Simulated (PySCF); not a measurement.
## Computed properties of SiH₂I₂, SMILES I[SiH2]I

SiH2I2, SMILES I[SiH2]I. The structure is a stationary point at B3LYP-D3(BJ)/def2-SVP. The isomer is the one that the SMILES or the coordinates give; other isomers of the formula were not compared. The def2 effective core potentials stand for the cores of I; spin–orbit coupling is left out. Other conformers were not sampled. All values are computed for the isolated molecule unless a solvent is named; none is compared with measurement here.

**Structure.** The optimised structure has C2v symmetry. All 9 harmonic modes at B3LYP-D3(BJ)/def2-SVP (PySCF) are real, so it is a minimum. With heavy atoms numbered as in [SiH2:1]([I:2])[I:3], the shortest bond between them is Si1–I2 at 2.461 Å and the longest Si1–I3 at 2.461 Å.

**Vibrations.** The strongest infrared lines (harmonic, unscaled, degenerate partners summed) lie at 802 cm⁻¹ (368 km/mol, H 94 %), 926 cm⁻¹ (134 km/mol, H 96 %), 389 cm⁻¹ (85 km/mol, Si 80 %, I 15 %). The softest mode is at 84 cm⁻¹ and the zero-point energy is 11.7 kcal/mol.

**Electronic structure.** M06-2X/def2-TZVPD (PySCF) places the frontier levels at -8.86 and -1.00 eV, a gap of 7.86 eV, and gives a dipole moment of 1.06 D and a mean polarisability of 97.8 bohr³. PBE/def2-TZVPD (PySCF) at the same geometry gives -6.66 and -2.44 eV, so its gap is 3.64 eV narrower. An orbital gap is neither the optical nor the fundamental gap.

**Excitations.** TDDFT-B3LYP/def2-SVPD (PySCF) has S1 at 4.72 eV (262 nm, f = 0.051, bright); the most intense of the 10 singlets computed lies at 4.72 eV (f = 0.05). T1 (TDA) is at 4.21 eV. TDDFT-PBE/def2-SVPD (PySCF) puts S1 at 4.39 eV. No vertical singlet excitation falls in the visible range (under 3.1 eV).
